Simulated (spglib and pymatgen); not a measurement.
```yaml
crystal:
  lattice:
    - [0.00000, 3.51035, 3.51035]
    - [3.51035, 0.00000, 3.51035]
    - [3.51035, 3.51035, 0.00000]
  atoms:
    - { symbol: Er, position: [0.00000, 0.00000, 0.00000] }
    - { symbol: Cu, position: [0.62434, 0.12698, 0.62434] }
    - { symbol: Cu, position: [0.62434, 0.62434, 0.12698] }
    - { symbol: Cu, position: [0.62434, 0.62434, 0.62434] }
    - { symbol: Cu, position: [0.12698, 0.62434, 0.62434] }
    - { symbol: Au, position: [0.25000, 0.25000, 0.25000] }
```

Question: Give the reciprocal lattice vectors (with 2π) and the volume of the Brillouin zone.

Answer: rows in 1/Å:
```
-0.8950   0.8950   0.8950
 0.8950  -0.8950   0.8950
 0.8950   0.8950  -0.8950
```

Zone volume 2.867 Å⁻³.

Question: Reduce the Γ-centred 6×6×6 Monkhorst–Pack mesh by symmetry and time reversal: how many points are left?

Answer: 16 of 216.

Coordinates from mp-1077290 of the Materials Project (computed, not measured). Worked out with spglib and pymatgen to 0.01 Å.
